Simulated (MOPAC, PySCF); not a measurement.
Constitutional and geometric isomers with formula CH7B2N. All species are isolated molecules in the gas phase. One relaxed conformer stands for each flexible species; it need not be the lowest. Strings in code marks are SMILES.

Quantity: vertical ionisation energy (energy after one electron is removed minus that of the parent at the parent's geometry), in eV.

Level 1: ωB97X-D3(BJ)/def2-TZVP // B3LYP-D3(BJ)/def2-TZVP (PySCF)
Level 2: B3LYP/6-31G* // B3LYP-D3(BJ)/def2-TZVP (PySCF)
Level 3: minus the HOMO energy of PM7 // B3LYP-D3(BJ)/def2-TZVP (MOPAC)
Level 4: HF/6-31G* // B3LYP-D3(BJ)/def2-TZVP (PySCF)

| species | level 1 | level 2 | level 3 | level 4 |
|---|---|---|---|---|
| `BC(B)N` | 9.44 | 9.10 | 9.16 | 7.92 |
| `BBCN` | 9.15 | 8.67 | 9.33 | 7.88 |
| `BCNB` | 10.08 | 9.76 | 10.04 | 8.59 |
| `BCBN` | 10.80 | 10.21 | 10.53 | 10.15 |
| `CBBN` (C–B–B–N torsion 93°) | 9.93 | 9.51 | 9.63 | 9.19 |
| `BNBC` (B–N–B–C torsion 180°) | 11.60 | 10.97 | 11.24 | 10.92 |
| `BBNC` | 10.07 | 9.70 | 9.91 | 9.57 |
| `BB(C)N` | 10.13 | 9.73 | 9.79 | 9.32 |
| `BN(B)C` | 10.97 | 10.77 | 10.74 | 9.49 |
